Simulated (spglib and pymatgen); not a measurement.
# Pr2Be2GeO7 in P-42₁m

Space group P-42₁m (No. 113); a = b = 7.674 Å, c = 4.957 Å, α = β = γ = 90.00°

```tsv
atom	site	symmetry	x	y	z
Pr	4e	..m	0.3401	0.1599	0.5040
Be	4e	..m	0.6328	0.1328	0.0395
Ge	2a	-4..	0.0000	0.0000	0.0000
O	8f	1	0.0775	0.1737	0.7974
O	2c	2.mm	0.5000	0.0000	0.1703
O	4e	..m	0.1414	0.3586	0.2805
```

Question: Expand the sites to the full conventional cell.

Answer: 24 atoms, in fractional coordinates:

```json
[
 {"atom": "Pr", "x": "0.1599", "y": "0.6599", "z": "0.4960"},
 {"atom": "Pr", "x": "0.3401", "y": "0.1599", "z": "0.5040"},
 {"atom": "Pr", "x": "0.6599", "y": "0.8401", "z": "0.5040"},
 {"atom": "Pr", "x": "0.8401", "y": "0.3401", "z": "0.4960"},
 {"atom": "Be", "x": "0.1328", "y": "0.3672", "z": "0.9605"},
 {"atom": "Be", "x": "0.3672", "y": "0.8672", "z": "0.0395"},
 {"atom": "Be", "x": "0.6328", "y": "0.1328", "z": "0.0395"},
 {"atom": "Be", "x": "0.8672", "y": "0.6328", "z": "0.9605"},
 {"atom": "Ge", "x": "0.0000", "y": "0.0000", "z": "0.0000"},
 {"atom": "Ge", "x": "0.5000", "y": "0.5000", "z": "0.0000"},
 {"atom": "O", "x": "0.0775", "y": "0.1737", "z": "0.7974"},
 {"atom": "O", "x": "0.1737", "y": "0.9225", "z": "0.2026"},
 {"atom": "O", "x": "0.3263", "y": "0.4225", "z": "0.7974"},
 {"atom": "O", "x": "0.4225", "y": "0.6737", "z": "0.2026"},
 {"atom": "O", "x": "0.5775", "y": "0.3263", "z": "0.2026"},
 {"atom": "O", "x": "0.6737", "y": "0.5775", "z": "0.7974"},
 {"atom": "O", "x": "0.8263", "y": "0.0775", "z": "0.2026"},
 {"atom": "O", "x": "0.9225", "y": "0.8263", "z": "0.7974"},
 {"atom": "O", "x": "0.0000", "y": "0.5000", "z": "0.8297"},
 {"atom": "O", "x": "0.5000", "y": "0.0000", "z": "0.1703"},
 {"atom": "O", "x": "0.1414", "y": "0.3586", "z": "0.2805"},
 {"atom": "O", "x": "0.3586", "y": "0.8586", "z": "0.7195"},
 {"atom": "O", "x": "0.6414", "y": "0.1414", "z": "0.7195"},
 {"atom": "O", "x": "0.8586", "y": "0.6414", "z": "0.2805"}
]
```

Coordinates from mp-14415 of the Materials Project (computed, not measured). By spglib and pymatgen, symprec 0.01 Å.
